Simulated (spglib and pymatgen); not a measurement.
A powder of EuMg5 is hexagonal.

Simulated powder pattern, Cu Kα1, λ = 1.54056 Å (kinematic, ideal powder, no thermal factors, no anomalous dispersion; the 18 strongest lines at most, above 1 %, up to 2θ = 90°):

```csv
2θ (°),I/Imax (%)
12.68,51
16.33,32
19.48,21
21.14,91
25.52,35
25.86,29
26.51,24
30.55,61
30.74,51
31.57,100
33.01,22
33.81,23
34.07,59
38.70,27
44.10,28
46.33,15
50.40,27
52.99,23
```

Q: Index the lines and give the lattice centring and cell parameters.

A: Centring P, a = 10.5167 Å, b = 10.5167 Å, c = 10.8445 Å, α = 90.00°, β = 90.00°, γ = 120.00°. Lines: 12.68° (1 0 -1 1), 16.33° (0002), 19.48° (2 0 -2 0), 21.14° (2 0 -2 1), 25.52° (2 0 -2 2), 25.86° (2 1 -3 0), 26.51° (1 0 -1 3), 30.55° (3 0 -3 1), 30.74° (2 1 -3 2), 31.57° (2 0 -2 3), 33.01° (0004), 33.81° (3 0 -3 2), 34.07° (2 2 -4 0), 38.70° (3 0 -3 3), 44.10° (3 2 -5 1), 46.33° (2 0 -2 5), 50.40° (3 2 -5 3), 52.99° (5 0 -5 2). The structure behind the pattern has space group P6₃/mmc (No. 194); the lines alone need not fix it.

Coordinates from mp-1198512 of the Materials Project (computed, not measured). Analysis: spglib and pymatgen, 0.01 Å.
